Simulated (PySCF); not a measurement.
Gas-phase reaction: 2 SnCl2 + 3 NH2 → 2 SnH3Cl + 3 N + 2 Cl

Computed with PySCF (xtb for GFN2) and rigid-rotor harmonic-oscillator thermochemistry at 1 bar. † marks an energy on the PBE0/def2-TZVP geometry and frequencies; other levels use their own. CCSD(T) freezes the core. Open shells (unrestricted): NH2 (multiplicity 2), N (multiplicity 4), Cl (multiplicity 2, electronic degeneracy 6); the rest are closed-shell singlets. GFN2 has no spin-polarisation term. Spin-orbit splitting is ignored; it lowers the true energy and changes the entropy of Cl. Sn: scalar-relativistic def2 core potential, no spin-orbit coupling. SnH3Cl: computed as isolated molecules; such fragments, hydroxides, amides, oligomers or adducts are transient or little studied in the gas. CCSD(T) isn't extrapolated to the basis-set limit; its ΔH°(298 K) is 1243.1 kJ in def2-SVP and 1378.9 kJ in def2-TZVPP. The harmonic model lacks anharmonicity and excited electronic states, which grow with temperature; levels with a mode under 35 cm⁻¹ are left out. Soft modes under 120 cm⁻¹ make the harmonic entropy rough for SnCl2.

ΔH° and ΔS° at 298 K: CCSD(T)/def2-SVP† 1243 kJ, 153 J/K; CCSD(T)/def2-TZVPP† 1379 kJ, 153 J/K; GFN2-xTB 2488 kJ, 155 J/K.

Question: With the heat capacities included, give log10 K (1 bar) at 500, 600, 1000, 1600, 2000 K from CCSD(T)/def2-SVP†, CCSD(T)/def2-TZVPP†, GFN2-xTB.

Answer: 
```
T (K)  CCSD(T)/def2-SVP†  CCSD(T)/def2-TZVPP†  GFN2-xTB
-----  -----------------  -------------------  --------
500               -121.7               -135.9    -251.7
600               -100.0               -111.8    -208.2
1000               -56.1                -63.2    -120.9
1600               -31.0                -35.4     -71.3
2000               -22.4                -26.0     -54.6
```
